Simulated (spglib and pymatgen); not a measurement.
## Dy₂Si₃Pd: one structure

```cif
data_Dy8Pd4Si12
_chemical_formula_sum 'Dy8 Si12 Pd4'
_space_group_name_H-M_alt 'P63/mmc'
_space_group_IT_number 194
_space_group_name_Hall '-P 6c 2c'
_cell_length_a 8.21605
_cell_length_b 8.21605
_cell_length_c 7.88134
_cell_angle_alpha 90.000
_cell_angle_beta 90.000
_cell_angle_gamma 120.000
loop_
_atom_site_label
_atom_site_type_symbol
_atom_site_symmetry_multiplicity
_atom_site_Wyckoff_symbol
_atom_site_fract_x
_atom_site_fract_y
_atom_site_fract_z
_atom_site_occupancy
Dy1 Dy 6 h 0.51178 0.02356 0.25000 1
Dy2 Dy 2 b 0.00000 0.00000 0.25000 1
Si1 Si 12 k 0.16566 0.33132 0.00162 1
Pd1 Pd 4 f 0.33333 0.66667 0.04447 1
```

List the strongest reflections for Cu Kα radiation (λ = 1.54184 Å).

Simulated powder pattern, Cu Kα, λ = 1.54184 Å (kinematic, ideal powder, no thermal factors, no anomalous dispersion; the 30 strongest lines at most, above 1 %, up to 2θ = 90°):

```json
[
 {"2θ (°)": "12.44", "I/Imax (%)": "5.0", "hkl": "(1 0 -1 0)"},
 {"2θ (°)": "21.63", "I/Imax (%)": "6.7", "hkl": "(1 1 -2 0)"},
 {"2θ (°)": "22.56", "I/Imax (%)": "5.1", "hkl": "(0002)"},
 {"2θ (°)": "25.03", "I/Imax (%)": "30", "hkl": "(2 0 -2 0)"},
 {"2θ (°)": "31.46", "I/Imax (%)": "2.7", "hkl": "(1 1 -2 2)"},
 {"2θ (°)": "33.95", "I/Imax (%)": "100", "hkl": "(2 0 -2 2)"},
 {"2θ (°)": "35.26", "I/Imax (%)": "5.9", "hkl": "(2 1 -3 1)"},
 {"2θ (°)": "36.46", "I/Imax (%)": "4.5", "hkl": "(1 0 -1 3)"},
 {"2θ (°)": "39.69", "I/Imax (%)": "2.0", "hkl": "(3 0 -3 1)"},
 {"2θ (°)": "42.79", "I/Imax (%)": "1.5", "hkl": "(2 0 -2 3)"},
 {"2θ (°)": "44.09", "I/Imax (%)": "37", "hkl": "(2 2 -4 0)"},
 {"2θ (°)": "46.07", "I/Imax (%)": "8.9", "hkl": "(0004)"},
 {"2θ (°)": "50.08", "I/Imax (%)": "3.7", "hkl": "(2 2 -4 2)"},
 {"2θ (°)": "51.37", "I/Imax (%)": "4.1", "hkl": "(4 0 -4 0)"},
 {"2θ (°)": "53.14", "I/Imax (%)": "11", "hkl": "(2 0 -2 4)"},
 {"2θ (°)": "56.78", "I/Imax (%)": "21", "hkl": "(4 0 -4 2)"},
 {"2θ (°)": "58.50", "I/Imax (%)": "2.1", "hkl": "(3 1 -4 3)"},
 {"2θ (°)": "65.66", "I/Imax (%)": "17", "hkl": "(2 2 -4 4)"},
 {"2θ (°)": "66.80", "I/Imax (%)": "1.6", "hkl": "(5 0 -5 1)"},
 {"2θ (°)": "67.56", "I/Imax (%)": "4.1", "hkl": "(3 2 -5 3)"},
 {"2θ (°)": "69.07", "I/Imax (%)": "2.9", "hkl": "(2 1 -3 5)"},
 {"2θ (°)": "69.96", "I/Imax (%)": "2.8", "hkl": "(4 2 -6 0)"},
 {"2θ (°)": "71.45", "I/Imax (%)": "4.0", "hkl": "(4 0 -4 4)"},
 {"2θ (°)": "74.57", "I/Imax (%)": "17", "hkl": "(4 2 -6 2)"},
 {"2θ (°)": "77.46", "I/Imax (%)": "7.0", "hkl": "(2 0 -2 6)"},
 {"2θ (°)": "81.10", "I/Imax (%)": "5.4", "hkl": "(6 0 -6 0)"},
 {"2θ (°)": "83.56", "I/Imax (%)": "1.6", "hkl": "(4 3 -7 1)"},
 {"2θ (°)": "86.26", "I/Imax (%)": "1.5", "hkl": "(5 2 -7 1)"},
 {"2θ (°)": "87.91", "I/Imax (%)": "4.2", "hkl": "(4 2 -6 4)"},
 {"2θ (°)": "88.32", "I/Imax (%)": "2.3", "hkl": "(2 2 -4 6)"}
]
```

Structure: Materials Project mp-1213111, relaxed with DFT. Worked out with spglib and pymatgen to 0.01 Å.
